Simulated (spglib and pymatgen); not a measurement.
```cif
data_Cu4Se8
_chemical_formula_sum 'Cu4 Se8'
_space_group_name_H-M_alt 'Pa-3'
_space_group_IT_number 205
_space_group_name_Hall '-P 2ac 2ab 3'
_cell_length_a 6.13432
_cell_length_b 6.13432
_cell_length_c 6.13432
_cell_angle_alpha 90.000
_cell_angle_beta 90.000
_cell_angle_gamma 90.000
loop_
_atom_site_label
_atom_site_type_symbol
_atom_site_symmetry_multiplicity
_atom_site_Wyckoff_symbol
_atom_site_fract_x
_atom_site_fract_y
_atom_site_fract_z
_atom_site_occupancy
Cu1 Cu 4 a 0.00000 0.00000 0.00000 1
Se1 Se 8 c 0.39031 0.39031 0.39031 1
```

Question: Which tensor components does the point group allow?

Answer: 
- Point group = m-3
- Centre of inversion = yes
- Chiral (Sohncke) group = no
- Spontaneous polarisation = forbidden
- Dielectric tensor = 1 independent; non-zero ε11, ε22, ε33
- Piezoelectric tensor = all zero
- Elastic tensor = 3 independent; non-zero C11, C12, C13, C22, C23, C33, C44, C55, C66

(Cartesian frame: a along x, b in the xy plane; Voigt indices.)

Structure: Materials Project mp-2280, relaxed with DFT. By spglib and pymatgen, symprec 0.01 Å.
